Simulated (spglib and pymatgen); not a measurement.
## Li₂Sc(PO₄)₂ in P2₁/c

Space group P2₁/c (No. 14); a = 4.985 Å, b = 8.384 Å, c = 8.350 Å, α = γ = 90.00°, β = 115.55°

| atom | site | symmetry | x | y | z |
|---|---|---|---|---|---|
| Li | 4e | 1 | 0.4421 | 0.3704 | 0.3338 |
| Sc | 2d | -1 | 0.5000 | 0.0000 | 0.5000 |
| P | 4e | 1 | 0.1588 | 0.6557 | 0.2660 |
| O | 4e | 1 | 0.1834 | 0.1745 | 0.3282 |
| O | 4e | 1 | 0.6844 | 0.3196 | 0.1899 |
| O | 4e | 1 | 0.2674 | 0.5578 | 0.1481 |
| O | 4e | 1 | 0.7605 | 0.0566 | 0.0616 |

### Question
Decompose the zone-centre vibrations into irreducible representations and say which are IR or Raman active.

### Answer
Point group 2/m, 26 atoms in the primitive cell, 78 modes. Γ = 18Ag + 18Bg + 21Au + 21Bu. Acoustic: Au + 2Bu. IR active: 20Au + 19Bu. Raman active: 18Ag + 18Bg. Silent: none. (Labels as in phonopy's character tables, standard setting.)

Structure: Materials Project mp-1193287, relaxed with DFT. By spglib and pymatgen, symprec 0.01 Å.
